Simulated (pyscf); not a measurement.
This saddle point was located with ωB97X-D3(BJ)/def2-SVP in PySCF.

```xyz
8

F     -0.7759     1.6440    -1.1911
C     -0.3633     0.6481    -0.3978
F     -0.0685     1.2687     0.7309
Cl    -2.2989    -0.3773    -0.7444
Cl     0.9495    -0.1344    -1.2346
F     -0.5744    -2.2798     0.3924
C     -0.7851    -1.0509     0.7530
F     -1.4645    -1.0496     1.8582
```

Surface: singlet, charge 0. Lowest wavenumbers (cm⁻¹): 603i, 59, 99, 151, 218.

Problem. Name the species on either side of this saddle.

Solution. F–C(F)(Cl)–Cl + F–C:–F [singlet] <-> F–C(F)(Cl)–C(F)(F)–Cl, an insertion read from left to right: C–Cl broken and C–C, C–Cl formed. At ωB97M-D3(BJ)/def2-TZVP it lies +244.6 kJ/mol from the left side and +478.5 kJ/mol from the right (each side as separated species at their lowest minima found). From the product side, F–C•(F)–C(F)(F)–Cl + Cl• lies, by one bond made or cut, 123.7 kJ/mol under this saddle at ωB97M-D3(BJ). One saddle was located; it need not be the lowest between these sides.
